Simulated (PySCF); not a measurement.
Gas-phase reaction: 2 CH₂Cl₂ = 4 Cl + C₂H₄

Computed with PySCF and rigid-rotor harmonic-oscillator thermochemistry at 1 bar. 'Table' is the NASA 1993 thermochemical table (part measured, part estimated). † marks an energy on the PBE0/def2-TZVP geometry and frequencies; other levels use their own. MP2 and CCSD(T) freeze the core. Open shells (unrestricted): Cl (multiplicity 2); the rest are closed-shell singlets. Spin-orbit splitting is ignored; it lowers the true energy and changes the entropy of Cl. MP2 isn't extrapolated to the basis-set limit. CCSD(T) isn't extrapolated to the basis-set limit.

```
level               ΔH°(298 K), kJ
------------------  --------------
table                        728.5
BLYP/def2-TZVP†              676.8
CCSD(T)/def2-SVP†            601.0
HF/def2-TZVP†                    …
MP2/def2-TZVPP†                  …
PBE/def2-SVP                     …
PBE/def2-TZVP†               783.5
PBE0/def2-QZVP†              753.0
ωB97X-V/def2-TZVP†               …
```

### Question
Fill in the missing entries.

### Answer

- HF/def2-TZVP†, ΔH°(298 K), kJ: 390.9
- MP2/def2-TZVPP†, ΔH°(298 K), kJ: 759.4
- PBE/def2-SVP, ΔH°(298 K), kJ: 768.3
- ωB97X-V/def2-TZVP†, ΔH°(298 K), kJ: 750.1
